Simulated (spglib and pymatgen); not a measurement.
```cif
data_H16Ca4O24S4
_chemical_formula_sum 'Ca4 H16 S4 O24'
_space_group_name_H-M_alt 'C2/c'
_space_group_IT_number 15
_space_group_name_Hall '-C 2yc'
_cell_length_a 6.41067
_cell_length_b 15.08552
_cell_length_c 5.76419
_cell_angle_alpha 90.000
_cell_angle_beta 114.231
_cell_angle_gamma 90.000
loop_
_atom_site_label
_atom_site_type_symbol
_atom_site_symmetry_multiplicity
_atom_site_Wyckoff_symbol
_atom_site_fract_x
_atom_site_fract_y
_atom_site_fract_z
_atom_site_occupancy
Ca1 Ca 4 e 0.00000 0.32992 0.25000 1
H1 H 8 f 0.25413 0.00668 0.40999 1
H2 H 8 f 0.25000 0.09005 0.24235 1
S1 S 4 e 0.00000 0.17145 0.75000 1
O1 O 8 f 0.30252 0.38455 0.08420 1
O2 O 8 f 0.08590 0.22761 0.59525 1
O3 O 8 f 0.29276 0.06998 0.41910 1
```

Problem. Compute the powder pattern for Cu Kα1 radiation (λ = 1.54056 Å).

Solution. Simulated powder pattern, Cu Kα1, λ = 1.54056 Å (kinematic, ideal powder, no thermal factors, no anomalous dispersion; the 30 strongest lines at most, above 1 %, up to 2θ = 90°):

| 2θ (°) | d (Å) | I/Imax (%) | hkl |
|---|---|---|---|
| 11.72 | 7.543 | 71 | (020) |
| 20.58 | 4.312 | 100 | (021) |
| 23.57 | 3.771 | 12 | (040) |
| 27.70 | 3.218 | 5.0 | (111) |
| 29.12 | 3.064 | 73 | (041) |
| 30.61 | 2.919 | 57 | (-2 2 1) |
| 31.61 | 2.828 | 11 | (-1 1 2) |
| 32.83 | 2.725 | 40 | (220) |
| 35.30 | 2.540 | 12 | (-2 0 2) |
| 36.16 | 2.482 | 7.8 | (022) |
| 40.51 | 2.225 | 14 | (151) |
| 42.74 | 2.114 | 6.8 | (-3 1 1) |
| 42.79 | 2.112 | 5.2 | (221) |
| 42.89 | 2.107 | 18 | (-2 4 2) |
| 43.40 | 2.083 | 7.5 | (-1 5 2) |
| 43.54 | 2.077 | 6.1 | (112) |
| 47.67 | 1.906 | 17 | (260) |
| 47.83 | 1.900 | 15 | (241) |
| 48.04 | 1.892 | 3.9 | (-1 1 3) |
| 49.92 | 1.825 | 6.3 | (-2 2 3) |
| 50.17 | 1.817 | 16 | (062)+(330) |
| 51.07 | 1.787 | 11 | (-2 6 2) |
| 54.46 | 1.684 | 7.0 | (-2 4 3) |
| 55.46 | 1.656 | 3.8 | (261) |
| 55.77 | 1.647 | 7.2 | (202) |
| 63.59 | 1.462 | 5.4 | (-4 4 1) |
| 68.89 | 1.362 | 6.0 | (-2 10 1) |
| 75.30 | 1.261 | 4.2 | (421) |
| 78.78 | 1.214 | 3.6 | (-4 8 1) |
| 84.72 | 1.143 | 6.0 | (0 10 3) |

The structure is the DFT-relaxed one (GGA, GGA+U or r2SCAN) of Materials Project entry mp-23690. Analysis: spglib and pymatgen, 0.01 Å.
